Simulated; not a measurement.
Bond stretch in GeC, lowest triplet found (which spin is the ground state isn't settled by this scan).

Levels of theory: CASSCF(8,8)/cc-pVDZ.

The active space was taken from AVAS on the full valence shells. The lowest solution found at each distance is kept, so the active orbitals can change their character along the curve. Natural occupation numbers of the active orbitals:

```csv
R / Å,occupations
1.40,1.99 1.95 1.94 1.01 0.99 0.07 0.05 0.02
1.54,1.98 1.95 1.92 1.01 0.98 0.09 0.05 0.02
1.63,1.98 1.94 1.91 1.02 0.98 0.10 0.05 0.02
1.69,1.98 1.94 1.89 1.02 0.98 0.11 0.05 0.02
1.80,1.98 1.94 1.87 1.02 0.97 0.13 0.06 0.03
1.86,1.98 1.94 1.86 1.01 0.97 0.15 0.06 0.03
1.90,1.98 1.94 1.85 1.01 0.97 0.16 0.06 0.03
1.99,1.98 1.94 1.82 1.01 0.96 0.18 0.07 0.04
2.04,1.98 1.94 1.81 1.01 0.96 0.20 0.07 0.04
2.13,1.98 1.93 1.78 1.01 0.96 0.23 0.07 0.04
2.21,1.97 1.93 1.75 1.00 0.96 0.26 0.07 0.05
2.34,1.97 1.93 1.70 1.00 0.95 0.30 0.08 0.06
```

The scan ran from 1.40 to 6.64 Å; beyond the distances shown full CI changes its symmetry label.
